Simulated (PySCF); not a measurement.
Gas-phase reaction: GaH + 2 C3H6 (propylene) ⇌ Ga(CH3)3 + C3H4 (cyclic)

Method: PySCF energies plus ideal-gas RRHO corrections (1 bar). † marks an energy on the PBE0/def2-TZVP geometry and frequencies; other levels use their own. MP2 and CCSD(T) freeze the core. 6-31G* has spherical d functions here. All species are closed-shell singlets. B3LYP is the form with VWN-RPA correlation. Ga: all electrons, no relativistic terms. GaH: computed as isolated molecules; such fragments, hydroxides, amides, oligomers or adducts are transient or little studied in the gas. MP2 isn't extrapolated to the basis-set limit. CCSD(T) isn't extrapolated to the basis-set limit.

```csv
level,"ΔH°(298 K), kJ"
B3LYP/6-31G*,?
CCSD(T)/def2-SVP†,32
HF/6-31G*,?
MP2/def2-TZVPP†,?
PBE/def2-SVP,11
PBE0/def2-QZVP†,-2
PBE0/def2-TZVP,0
r2SCAN/def2-TZVP†,-10
LDA/def2-TZVP†,?
ωB97X-V/def2-TZVP†,-7
```

Problem. Complete the blanks.

Solution. 
- B3LYP/6-31G*, ΔH°(298 K), kJ: 57
- HF/6-31G*, ΔH°(298 K), kJ: 74
- MP2/def2-TZVPP†, ΔH°(298 K), kJ: -38
- LDA/def2-TZVP†, ΔH°(298 K), kJ: -34
